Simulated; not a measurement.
Input and output of a self-consistent single point for a (001) slab of NaBr (cut from a parent of space group no. 225; 8 atoms in the cell) (unnamed code).

Method: PBE (plane waves, PAW; the unnamed code).

```xyz
8
Lattice="4.2003 0.0000 0.0000 -4.2003 4.2003 0.0000 0.0000 0.0000 22.9102" Properties=species:S:1:pos:R:3 pbc="T T T"
Br    -2.1002     2.1002     9.9700
Br     0.0000     0.0000     7.0000
Br    -2.1002     2.1002    15.9102
Br     0.0000     0.0000    12.9401
Na     0.0000     0.0000     9.9700
Na    -2.1002     2.1002     7.0000
Na     0.0000     0.0000    15.9102
Na    -2.1002     2.1002    12.9401
```

Reference input (self-consistent single point, DFT, PBE, plane waves, default PAW files): basis.ecutwfc = 420 eV; kpoints.mp_grid.grid = 5 5 1; hamiltonian.xc = pbe; hamiltonian.pseudopotentials = {kind: paw} (the program's default PAW files); scf.occupations.method = fermi_dirac; scf.occupations.width = 0.02 eV. This run's input differs from it in these lines:

Input for the unnamed code:
```diff
@@ -15,3 +15,3 @@
 basis:
-  ecutwfc: 420.0 eV
+  ecutwfc: 250.0 eV
 kpoints:
```

Output (repeated stretches shortened):

```
SCF iter   1: F=—  HF=-17088.401596 eV  |F-HF|=—  |Δ(HF+E_count)|=         —  Δρ=6.58e-3  dr2=4.15e-2  ethr=1.77e-3  ⟨swp⟩=10.5  Hψ=1286  notcnv=0
all-band conjugate gradients solve this SCF's bands
preconditioner: auto → Resta (q_TF=auto, 2.007 Å⁻¹)
SCF iter   2: F=—  HF=-17088.370336 eV  |F-HF|=—  |Δ(HF+E_count)|=   3.13e-2  Δρ=2.09e-3  dr2=3.54e-3  ethr=6.48e-5  ⟨swp⟩=2.3  Hψ=516  notcnv=0  defer=15
   [... lines left out ...]
SCF iter   4: F=—  HF=-17088.372239 eV  |F-HF|=—  |Δ(HF+E_count)|=   3.38e-4  Δρ=3.26e-5  dr2=1.10e-5  ethr=6.88e-7  ⟨swp⟩=2.3  Hψ=343  notcnv=0  defer=15
SCF iter   5: F=—  HF=-17088.372572 eV  |F-HF|=—  |Δ(HF+E_count)|=   3.33e-4  Δρ=1.79e-5  dr2=1.27e-6  ethr=1.72e-8  ⟨swp⟩=2.0  Hψ=428  notcnv=0  defer=15
SCF iter   6: F=—  HF=-17088.372571 eV  |F-HF|=—  |Δ(HF+E_count)|=   9.37e-7  Δρ=5.52e-6  dr2=1.23e-7  ethr=1.98e-9  ⟨swp⟩=2.0  Hψ=297  notcnv=0  defer=15
SCF iter   7: F=-17088.372571 eV  HF=-17088.372571 eV  |F-HF|=7.99e-9  |Δ(HF+E_count)|=   2.44e-7  Δρ=1.34e-6  dr2=1.19e-8  ethr=1.56e-10  ⟨swp⟩=12.0  Hψ=1059  notcnv=0
SCF 1 converged in 7 iterations: F = -17088.372571 eV  dr2 = 1.19e-8
Free energy (F): -17088.372571 eV
Internal energy: -17088.372571 eV  (E = F + TS)
E sigma→0 (E₀):  -17088.372571 eV
Fermi energy:    0.014030 eV
--- Forces (eV/Å), atoms counted from 1 ---
  atom   1  Br     0.00000000     0.00000000    -0.00759070
  atom   2  Br     0.00000000     0.00000000    -0.20410785
  atom   3  Br     0.00000000     0.00000000     0.20410785
  atom   4  Br     0.00000000     0.00000000     0.00759070
  atom   5  Na     0.00000000     0.00000000    -0.01198665
  atom   6  Na     0.00000000     0.00000000     0.12969577
  atom   7  Na     0.00000000     0.00000000    -0.12969577
  atom   8  Na     0.00000000     0.00000000     0.01198665
--- Stress (GPa, compression-positive) ---
        0.047035       0.000000       0.000000
        0.000000       0.047035       0.000000
        0.000000       0.000000       0.282517
  P = ⅓ Tr σ = 0.1255 GPa (1.255 kbar)
  The stress holds the Pulay correction. Without it, at fixed plane waves, as pw.x and ABINIT print it: P = -6.0827 GPa
```

The run converged in 7 iterations. Against the reference run the free energy rises by 299 meV/atom, the largest force goes from 0.214 to 0.204 eV/Å and the gap on the mesh goes from 4.176 to 4.202 eV.

The starting cell has typed, rounded lattice constants, without a prior relaxation at this level. The slab is cut from that crystal, and its faces are unrelaxed. Its lattice was rescaled by up to half a per cent. Spin polarisation is off, though cut faces can carry moments; a gap of a slab can lie between surface states. The cutoff lies below the one recommended for these files.
